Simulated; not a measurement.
An input for the program (Bi3O4Cl (C2/c)):

```yaml
crystal:
  lattice:
    - [9.6406818171, -2.8238, 0.0]
    - [9.6406818171, 2.8238, 0.0]
    - [-1.5365156966, 0.0, 5.484222887]
  atoms:
    - { symbol: Bi, position: [0.2925, 0.7075, 0.75] }
    - { symbol: Bi, position: [0.7075, 0.2925, 0.25] }
    - { symbol: Bi, position: [0.93879, 0.35443, 0.9332] }
    - { symbol: Bi, position: [0.64557, 0.06121, 0.5668] }
    - { symbol: Bi, position: [0.06121, 0.64557, 0.0668] }
    - { symbol: Bi, position: [0.35443, 0.93879, 0.4332] }
    - { symbol: Cl, position: [0.0, 0.5, 0.5] }
    - { symbol: Cl, position: [0.5, 0.0, 0.0] }
    - { symbol: O, position: [0.055, 0.1312, 0.6074] }
    - { symbol: O, position: [0.8688, 0.945, 0.8926] }
    - { symbol: O, position: [0.945, 0.8688, 0.3926] }
    - { symbol: O, position: [0.1312, 0.055, 0.1074] }
    - { symbol: O, position: [0.4988, 0.6314, 0.4794] }
    - { symbol: O, position: [0.3686, 0.5012, 0.0206] }
    - { symbol: O, position: [0.5012, 0.3686, 0.5206] }
    - { symbol: O, position: [0.6314, 0.4988, 0.9794] }
kpoints:
  mp_grid: { grid: [4, 4, 4] }
hamiltonian:
  xc: lda
scf:
  occupations: { method: fixed }
gw:
  n_empty_bands: 485
  ecut_chi: 150
  qp_bands: [v1, c1]
  qp_kpoints: []
  bse:
    transition_bands: [v15, c9]
    qp_source: scissors
    spin: both
    broadening: 0.15
    e_max: 10
    de: 0.1
    n_excitons: 12
    scissors: 1.012
```

```sh
dft run input.yaml --threads 3 --pin off --max-ram 92160MiB --backend cuda --events-out ev --progress --plain --runs-dir out --devices 1 --max-vram 13GiB
```

Question: Estimate wall time and host memory on 1 × NVIDIA H100 80GB HBM3 (shared by 6 runs) with 3 threads of AMD EPYC 7R13 (Zen 3), shared host.

It took 5.1 min; on shared hardware allow 2.6 min to 10 min. Peak host memory was 6.5 GiB. The sizes that set the cost: 5857 plane waves a state, 24 irreducible k points, 561 bands summed, 1237 plane waves in the screening, 8740 rows in the electron-hole matrix and 8 SCF cycles.

The kernel grows as the square of the matrix size, and full diagonalisation as its cube.

[Paths, hosts, dates, memory and timing lines, banners, echoed tables and standing remarks are left out of the program output.]

[Logs are printed without paths, hosts, clocks, repeated set-up lines and the standing remarks that a program may print on its own settings, such as how far it seeks lower states.]

[Runs of the session that timed out or met a known fault of the program may be left out.]

[Cells called generated may have been cut or substituted from an entry of the Crystallography Open Database or the Materials Project.]

[Hosts, paths, dates, database ids (printed as entryN), source tags and the programs' standing remarks are cut or masked in the printed files.]
